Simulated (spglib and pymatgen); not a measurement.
The cell below is in an arbitrary setting: basis, origin, orientation and order of atoms are not standard.

```cif
data_Ir12Tm20
_chemical_formula_sum 'Ir12 Tm20'
_space_group_name_H-M_alt 'P 1'
_space_group_IT_number 1
_cell_length_a 12.37469
_cell_length_b 10.66985
_cell_length_c 12.37469
_cell_angle_alpha 90.000
_cell_angle_beta 75.134
_cell_angle_gamma 30.432
loop_
_space_group_symop_operation_xyz
  'x, y, z'
loop_
_atom_site_label
_atom_site_type_symbol
_atom_site_fract_x
_atom_site_fract_y
_atom_site_fract_z
_atom_site_occupancy
Ir1 Ir 0.99448 0.89502 0.86197 1
Ir2 Ir 0.30172 0.78054 0.05473 1
Ir3 Ir 0.52497 0.71091 0.70835 1
Ir4 Ir 0.80172 0.08778 0.55473 1
Ir5 Ir 0.30172 0.28054 0.55473 1
Ir6 Ir 0.99448 0.39502 0.36197 1
Ir7 Ir 0.49448 0.58778 0.36197 1
Ir8 Ir 0.02497 0.21091 0.70835 1
Ir9 Ir 0.27123 0.46465 0.20835 1
Ir10 Ir 0.49448 0.08778 0.86197 1
Ir11 Ir 0.80172 0.58778 0.05473 1
Ir12 Ir 0.77123 0.96465 0.20835 1
Tm1 Tm 0.19098 0.25337 0.79573 1
Tm2 Tm 0.10522 0.42219 0.12097 1
Tm3 Tm 0.30937 0.51389 0.41682 1
Tm4 Tm 0.39810 0.83778 0.20835 1
Tm5 Tm 0.22631 0.59695 0.99988 1
Tm6 Tm 0.86574 0.57861 0.62097 1
Tm7 Tm 0.69098 0.33643 0.79573 1
Tm8 Tm 0.89810 0.83778 0.70835 1
Tm9 Tm 0.72631 0.92219 0.99988 1
Tm10 Tm 0.89810 0.33778 0.20835 1
Tm11 Tm 0.98683 0.16167 0.49988 1
Tm12 Tm 0.43046 0.09695 0.29573 1
Tm13 Tm 0.36574 0.66167 0.62097 1
Tm14 Tm 0.93046 0.01389 0.29573 1
Tm15 Tm 0.60522 0.33913 0.12097 1
Tm16 Tm 0.06989 0.07861 0.91682 1
Tm17 Tm 0.48683 0.83643 0.49988 1
Tm18 Tm 0.56989 0.75337 0.91682 1
Tm19 Tm 0.80937 0.83913 0.41682 1
Tm20 Tm 0.39810 0.33778 0.70835 1
```

Task: Reduce this cell to its standard setting and name the space group.

Result: Tetragonal, point group 4/mmm, Pearson symbol tP32; the primitive cell holds 32 atoms. Sites, in one of the equivalent choices of origin:

Space group P4/ncc, origin choice 1 (No. 130); a = b = 10.670 Å, c = 6.268 Å, α = β = γ = 90.00°

| atom | site | symmetry | x | y | z |
|---|---|---|---|---|---|
| Tm | 16g | 1 | 0.2915 | 0.0874 | 0.1197 |
| Tm | 4b | -4.. | 0.0000 | 0.0000 | 0.0000 |
| Ir | 8f | ..2 | 0.3464 | 0.3464 | 0.2500 |
| Ir | 4c | 4.. | 0.0000 | 0.5000 | 0.1269 |

Coordinates from mp-1198195 of the Materials Project (computed, not measured). (spglib and pymatgen; tolerance 0.01 Å.)
